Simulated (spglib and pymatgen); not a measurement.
Simulated powder pattern, Co Kα, λ = 1.79026 Å (kinematic, ideal powder, no thermal factors, no anomalous dispersion; the 14 strongest lines at most, above 1 %, up to 2θ = 90°):

| 2θ (°) | I/Imax (%) |
|---|---|
| 28.42 | 21 |
| 32.04 | 2.6 |
| 41.24 | 100 |
| 50.32 | 51 |
| 53.66 | 4.7 |
| 58.80 | 3.2 |
| 60.67 | 7.0 |
| 67.01 | 25 |
| 68.32 | 6.5 |
| 80.99 | 2.8 |
| 82.62 | 18 |
| 85.27 | 2.7 |
| 88.33 | 25 |
| 89.54 | 3.5 |

**Question.** To which candidate does the pattern belong?
A. ErCuGe, P6₃mc (No. 186), a = b = 4.2112 Å, c = 7.0899 Å, α = β = 90.00°, γ = 120.00°
B. Er(FeGe)2, I4/mmm (No. 139), a = b = 3.8853 Å, c = 10.8375 Å, α = β = γ = 90.00°
C. Er(MnGe)2, I4/mmm (No. 139), a = b = 4.0478 Å, c = 10.9294 Å, α = β = γ = 90.00°
D. Ce(CuGe)2, I4/mmm (No. 139), a = b = 4.1567 Å, c = 10.1255 Å, α = β = γ = 90.00°

**Answer.** A, ErCuGe, P6₃mc (No. 186), a = b = 4.2112 Å, c = 7.0899 Å, α = β = 90.00°, γ = 120.00°

Other candidates: Ce(CuGe)2, DFT-relaxed, Materials Project mp-20173; Er(FeGe)2, DFT-relaxed, Materials Project mp-5451; Er(MnGe)2, DFT-relaxed, Materials Project mp-4487.

Structure: Materials Project mp-9390, relaxed with DFT. By spglib and pymatgen, symprec 0.01 Å.
